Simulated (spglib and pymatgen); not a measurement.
Rb2CoS2 structure problem

```cif
data_Co4Rb8S8
_chemical_formula_sum 'Rb8 Co4 S8'
_space_group_name_H-M_alt 'Ibam'
_space_group_IT_number 72
_space_group_name_Hall '-I 2 2c'
_cell_length_a 7.05778
_cell_length_b 13.24972
_cell_length_c 6.09372
_cell_angle_alpha 90.000
_cell_angle_beta 90.000
_cell_angle_gamma 90.000
loop_
_atom_site_label
_atom_site_type_symbol
_atom_site_symmetry_multiplicity
_atom_site_Wyckoff_symbol
_atom_site_fract_x
_atom_site_fract_y
_atom_site_fract_z
_atom_site_occupancy
Rb1 Rb 8 j 0.16535 0.14698 0.00000 1
Co1 Co 4 b 0.00000 0.50000 0.25000 1
S1 S 8 j 0.17237 0.40508 0.00000 1
```

### Question
List the strongest reflections for neutron radiation (λ = 1.5401 Å).

### Answer
Simulated powder pattern, neutron, λ = 1.5401 Å (kinematic, ideal powder, no thermal factors, coherent scattering alone; the 30 strongest lines at most, above 1 %, up to 2θ = 90°):

```
2θ (°)  I/Imax (%)          hkl
------  ----------  -----------
23.48           51        (121)
23.74           37        (130)
26.89           37        (040)
29.28           50        (002)
29.99          100        (211)
33.26           51        (141)
35.71           38        (231)
37.19           24        (240)
39.01           31        (202)
40.17           65        (042)
45.26           40        (251)
52.37           37        (213)
53.33           48        (332)
54.50           21        (143)
54.52           35        (411)
56.18           17        (233)
58.24           18        (431)
58.84           23        (172)
59.21           49        (181)
60.73           24  (004)+(352)
62.95           33        (370)
63.36           24        (253)
65.28           21        (451)
70.92           31        (372)
71.04           24        (413)
73.40           16        (244)
75.14           35        (183)
83.64           18        (392)
84.29           19        (215)
89.13           17        (602)
```

Coordinates from mp-8766 of the Materials Project (computed, not measured). By spglib and pymatgen, symprec 0.01 Å.
